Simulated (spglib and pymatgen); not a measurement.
## Sr2GdTaO6: one structure

```xyz
20
Lattice="5.8568 0.0000 0.0000 0.0000 6.0086 0.0000 -5.8386 0.0000 8.3674" Properties=species:S:1:pos:R:3 pbc="T T T"
Sr     0.0785     3.2664     6.2539
Sr    -0.0602     2.7422     2.1135
Sr    -2.9795     0.2621     6.2972
Sr     2.9978     5.7465     2.0702
Gd     0.0091     0.0000     4.1837
Gd     2.9284     3.0043     0.0000
Ta     0.0000     0.0000     0.0000
Ta    -2.9193     3.0043     4.1837
O     -0.4889     5.8236     6.4255
O      0.5072     0.1851     1.9419
O     -2.4121     2.8193     6.1256
O      2.4304     3.1894     2.2418
O     -4.7253     1.6379     7.9467
O      4.7435     4.3707     0.4207
O      1.8243     4.6422     4.6044
O     -1.8060     1.3664     3.7630
O     -4.2272     4.8562     8.0212
O      4.2454     1.1525     0.3462
O      1.3261     1.8519     4.5299
O     -1.3079     4.1568     3.8375
```

**Question.** Reduce this cell to its standard setting and name the space group.

**Answer.** Monoclinic, point group 2/m, Pearson symbol mP20; the primitive cell holds 20 atoms. Sites, in one of the equivalent choices of origin:

Space group P2₁/c (No. 14); a = 5.857 Å, b = 6.009 Å, c = 10.203 Å, α = γ = 90.00°, β = 124.91°

| atom | site | symmetry | x | y | z |
|---|---|---|---|---|---|
| Sr | 4e | 1 | 0.2415 | 0.4564 | 0.2526 |
| Gd | 2d | -1 | 0.5000 | 0.0000 | 0.5000 |
| Ta | 2a | -1 | 0.0000 | 0.0000 | 0.0000 |
| O | 4e | 1 | 0.3179 | 0.0308 | 0.2321 |
| O | 4e | 1 | 0.1400 | 0.2274 | 0.4497 |
| O | 4e | 1 | 0.7661 | 0.1918 | 0.0414 |

Structure: Materials Project mp-1209102, relaxed with DFT. (spglib and pymatgen; tolerance 0.01 Å.)
